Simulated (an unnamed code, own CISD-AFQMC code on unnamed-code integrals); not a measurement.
HBO, SMILES `B=O` (excited triplet) (charge 0, multiplicity 3). This triplet is an excited state, 5.04 eV above the relaxed singlet at the level composite: frozen-core CCSD(T) with HF/cc-pV5Z and the correlation energy extrapolated as X^-3 from cc-pVQZ and cc-pV5Z, plus CCSDT(Q) minus CCSD(T) in cc-pVTZ // B3LYP-D3(BJ)/def2-TZVP (unnamed code).

Z-matrix (Å, degrees):
```
B
O 1 1.3421
H 1 1.2224 2 107.48
```
Charge 0, spin multiplicity 3.

Frozen-core energies in cc-pVDZ from the unnamed code at a geometry from B3LYP-D3(BJ)/def2-TZVP; the HF reference has <S^2> = 2.01 and the T1 diagnostic is 0.033.

```tsv
level	energy (Ha)
HF	-100.04556
MP2	-100.24599
CCSD	-100.27271
```

### Question
Estimate the energies of CCSD(T), CCSDT, CCSDT(Q), phaseless AFQMC, CISD trial (own CISD-AFQMC code on the unnamed code integrals; ±0.37 mHa) and CCSDTQ, and give each level's difference from CCSDTQ.

### Answer

```
level                                                                             energy (Ha)  difference from CCSDTQ (mHa)
--------------------------------------------------------------------------------  -----------  ----------------------------
MP2                                                                                -100.24599                         34.38
CCSD                                                                               -100.27271                          7.66
CCSD(T)                                                                            -100.27849                          1.88
CCSDT                                                                              -100.27990                          0.47
CCSDT(Q)                                                                           -100.28041                         -0.04
phaseless AFQMC, CISD trial (own CISD-AFQMC code on the unnamed code integrals; ±0.37 mHa)   -100.28015                          0.22
CCSDTQ                                                                             -100.28037                          0.00
```
